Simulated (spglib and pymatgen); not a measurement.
```cif
data_Mo2O10V2
_chemical_formula_sum 'V2 Mo2 O10'
_space_group_name_H-M_alt 'P4/n :1'
_space_group_IT_number 85
_space_group_name_Hall 'P 4ab -1ab'
_cell_length_a 6.58473
_cell_length_b 6.58473
_cell_length_c 4.19991
_cell_angle_alpha 90.000
_cell_angle_beta 90.000
_cell_angle_gamma 90.000
loop_
_space_group_symop_operation_xyz
  'x, y, z'
  '-y+1/2, x+1/2, z'
  '-x, -y, z'
  'y+1/2, -x+1/2, z'
  '-x+1/2, -y+1/2, -z'
  'y, -x, -z'
  'x+1/2, y+1/2, -z'
  '-y, x, -z'
loop_
_atom_site_label
_atom_site_type_symbol
_atom_site_symmetry_multiplicity
_atom_site_Wyckoff_symbol
_atom_site_fract_x
_atom_site_fract_y
_atom_site_fract_z
_atom_site_occupancy
V1 V 2 c 0.50000 0.00000 0.16024 1
Mo1 Mo 2 b 0.50000 0.50000 0.50000 1
O1 O 8 g 0.44945 0.28615 0.25990 1
O2 O 2 c 0.00000 0.50000 0.22589 1
```

Q: Describe the stacking of atomic layers parallel to (110) and the surface mesh of an ideal cut.

A: Surface mesh 4.200 Å × 9.312 Å, angle 90.0°, area 39.11 Å². The stacking repeats (up to a lateral shift) every 4.656 Å. Layers (atoms within 0.1 Å grouped), per mesh:

| layer | height (Å) | atoms | gap to next (Å) |
|---|---|---|---|
| 1 | 0.00 | O2 | 0.47 |
| 2 | 0.47 | O2 | 0.76 |
| 3 | 1.23 | Mo2 | 0.76 |
| 4 | 1.99 | O2 | 0.47 |
| 5 | 2.46 | O2 | 1.10 |
| 6 | 3.56 | O2 V2 | 1.10 |

The structure is the DFT-relaxed one (GGA, GGA+U or r2SCAN) of Materials Project entry mp-22006. By spglib and pymatgen, symprec 0.01 Å.
